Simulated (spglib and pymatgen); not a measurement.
Space group I-43m (No. 217); a = b = c = 8.204 Å, α = β = γ = 90.00°

| atom | site | symmetry | x | y | z |
|---|---|---|---|---|---|
| Ni | 6b | -42.m | 0.0000 | 0.0000 | 0.5000 |
| Sb | 8c | .3m | 0.3381 | 0.3381 | 0.3381 |
| O | 12e | 2.mm | 0.0000 | 0.0000 | 0.2520 |
| F | 12d | -4.. | 0.0000 | 0.2500 | 0.5000 |

### Question
Do the factor-group analysis of the Γ-point phonons.

### Answer
Point group -43m, 19 atoms in the primitive cell, 57 modes. Γ = 2A1 + A2 + 3E + 6T1 + 10T2. Acoustic: T2. IR active: 9T2. Raman active: 2A1 + 3E + 9T2. Silent: A2 + 6T1. (Labels as in phonopy's character tables, standard setting.)

### Question
Which tensor components does the point group allow?

### Answer
Point group: -43m
Centre of inversion: no
Chiral (Sohncke) group: no
Spontaneous polarisation: forbidden
Dielectric tensor: 1 independent; non-zero ε11, ε22, ε33
Piezoelectric tensor: 1 independent; non-zero d14, d25, d36
Elastic tensor: 3 independent; non-zero C11, C12, C13, C22, C23, C33, C44, C55, C66

(Cartesian frame: a along x, b in the xy plane; Voigt indices.)

Coordinates from mp-1105117 of the Materials Project (computed, not measured). Analysis: spglib and pymatgen, 0.01 Å.
